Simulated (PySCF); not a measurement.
Gas-phase reaction: 2 TaCl3NH + 4 HCl = 2 TaCl5 + N2H2 + 4 H

Method: PySCF energies plus ideal-gas RRHO corrections (1 bar). † marks an energy on the PBE0/def2-TZVP geometry and frequencies; other levels use their own. MP2 and CCSD(T) freeze the core. Open shells (unrestricted): H (multiplicity 2); the rest are closed-shell singlets. Ta: scalar-relativistic def2 core potential, no spin-orbit coupling. TaCl3NH: computed as isolated molecules; such fragments, hydroxides, amides, oligomers or adducts are transient or little studied in the gas. MP2 isn't extrapolated to the basis-set limit; its ΔH°(298 K) is 861.4 kJ in def2-SVP and 894.3 kJ in def2-TZVPP. CCSD(T) isn't extrapolated to the basis-set limit. The harmonic model lacks anharmonicity and excited electronic states, which grow with temperature; levels with a mode under 35 cm⁻¹ are left out. Soft modes under 120 cm⁻¹ make the harmonic entropy rough for TaCl3NH, TaCl5.

ΔH° and ΔS° at 298 K: CCSD(T)/def2-SVP† 866 kJ, 7 J/K; MP2/def2-TZVPP† 894 kJ, 7 J/K; PBE0/def2-QZVP† 858 kJ, 7 J/K; PBE0/def2-SVP† 811 kJ, 7 J/K; PBE0/def2-TZVP 846 kJ, 7 J/K.

Question: With the heat capacities included, give log10 K (1 bar) at 1000, 1400, 1600, 1800, 2000 K from CCSD(T)/def2-SVP†, MP2/def2-TZVPP†, PBE0/def2-QZVP†, PBE0/def2-SVP†, PBE0/def2-TZVP.

Answer: 
| T (K) | CCSD(T)/def2-SVP† | MP2/def2-TZVPP† | PBE0/def2-QZVP† | PBE0/def2-SVP† | PBE0/def2-TZVP |
|---|---|---|---|---|---|
| 1000 | -43.9 | -45.4 | -43.5 | -41.0 | -42.8 |
| 1400 | -30.5 | -31.6 | -30.2 | -28.4 | -29.7 |
| 1600 | -26.3 | -27.2 | -26.0 | -24.5 | -25.6 |
| 1800 | -22.9 | -23.8 | -22.7 | -21.4 | -22.4 |
| 2000 | -20.3 | -21.0 | -20.1 | -18.8 | -19.7 |
